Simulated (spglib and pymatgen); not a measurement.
Simulated powder pattern, Fe Kα, λ = 1.93735 Å (kinematic, ideal powder, no thermal factors, no anomalous dispersion; the 14 strongest lines at most, above 1 %, up to 2θ = 90°):

```tsv
2θ (°)	I/Imax (%)
9.36	43
34.29	90
34.65	27
39.39	87
39.66	35
40.09	43
43.17	40
44.58	100
47.79	69
48.78	27
54.09	53
59.50	44
74.40	35
86.58	31
```

Task: To which candidate does the pattern belong?
A. Y(FeSn)6, Immm (No. 71), a = 5.4018 Å, b = 8.9939 Å, c = 28.2506 Å, α = β = γ = 90.00°
B. Ho(FeSn)6, Immm (No. 71), a = 5.4348 Å, b = 8.9617 Å, c = 28.1318 Å, α = β = γ = 90.00°
C. La6Fe13Sn, I4/mcm (No. 140), a = b = 8.0944 Å, c = 24.3818 Å, α = β = γ = 90.00°
D. Pr6Fe13Sn, I4/mcm (No. 140), a = b = 8.0756 Å, c = 23.7423 Å, α = β = γ = 90.00°

Result: D, Pr6Fe13Sn, I4/mcm (No. 140), a = b = 8.0756 Å, c = 23.7423 Å, α = β = γ = 90.00°

Other candidates: Ho(FeSn)6, DFT-relaxed, Materials Project mp-1172877; Y(FeSn)6, DFT-relaxed, Materials Project mp-1201703; La6Fe13Sn, DFT-relaxed, Materials Project mp-1198430.

The structure is the DFT-relaxed one (GGA, GGA+U or r2SCAN) of Materials Project entry mp-1197173. Analysis: spglib and pymatgen, 0.01 Å.
